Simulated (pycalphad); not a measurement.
# Effect of Fe content in Al-Fe-Mg-Mn

Source of the numbers: pycalphad with the COST 507 light-alloy database (1999); pressure 1 atm. The database dates from 1999; later assessments differ in places, in temperatures and in the compounds included. Not assessed as a whole: an extrapolation from subsystems, which can miss ternary compounds. Amounts are mole fractions of atoms.

```json
[
 {"alloy": "Al-0.53Fe-2.87Mg-1.59Mn (at.%)", "liquidus (K)": "992", "first solid": "AL6MN", "solidus (K)": "884", "phases at 775 K": "FCC_A1 0.85, AL6MN 0.15"},
 {"alloy": "Al-2.13Fe-2.87Mg-1.59Mn (at.%)", "liquidus (K)": "1091", "first solid": "AL13FE4", "solidus (K)": "878", "phases at 775 K": "FCC_A1 0.74, AL6MN 0.25, AL13FE4 under 0.01"},
 {"alloy": "Al-3.19Fe-2.87Mg-1.59Mn (at.%)", "liquidus (K)": "___", "first solid": "AL13FE4", "solidus (K)": "___", "phases at 775 K": "___"},
 {"alloy": "Al-4.26Fe-2.87Mg-1.59Mn (at.%)", "liquidus (K)": "1180", "first solid": "AL13FE4", "solidus (K)": "872", "phases at 775 K": "FCC_A1 0.67, AL6MN 0.21, AL13FE4 0.12"},
 {"alloy": "Al-6.39Fe-2.87Mg-1.59Mn (at.%)", "liquidus (K)": "1242", "first solid": "AL13FE4", "solidus (K)": "865", "phases at 775 K": "FCC_A1 0.60, AL13FE4 0.24, AL6MN 0.16"}
]
```

### Question
Some entries are withheld; supply them.

### Answer

- Al-3.19Fe-2.87Mg-1.59Mn (at.%), liquidus (K): 1140
- Al-3.19Fe-2.87Mg-1.59Mn (at.%), solidus (K): 875
- Al-3.19Fe-2.87Mg-1.59Mn (at.%), phases at 775 K: FCC_A1 0.71, AL6MN 0.23, AL13FE4 0.06

Database names, with the compositions (at.%) that they take in these runs: AL6MN: Al 86 Mn 4-11 Fe 4-10; AL13FE4: Al 76 Fe 19-23 Mn 1-5. FCC_A1 is fcc.
